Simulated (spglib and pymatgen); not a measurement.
Space group Cmcm (No. 63); a = 3.2050 Å, b = 15.8417 Å, c = 5.0274 Å, α = β = γ = 90.00°

| atom | site | symmetry | x | y | z |
|---|---|---|---|---|---|
| Mg | 4c | m2m | 0.0000 | 0.5570 | 0.2500 |
| Mg | 4c | m2m | 0.0000 | 0.2254 | 0.2500 |
| Cd | 4c | m2m | 0.0000 | 0.1120 | 0.7500 |

Task: Do the factor-group analysis of the Γ-point phonons.

Result: Point group mmm, 6 atoms in the primitive cell, 18 modes. Γ = 3Ag + 3B1g + 3B3g + 3B1u + 3B2u + 3B3u. Acoustic: B1u + B2u + B3u. IR active: 2B1u + 2B2u + 2B3u. Raman active: 3Ag + 3B1g + 3B3g. Silent: none. (Labels as in phonopy's character tables, standard setting.)

Structure: Materials Project mp-1094909, relaxed with DFT. By spglib and pymatgen, symprec 0.01 Å.
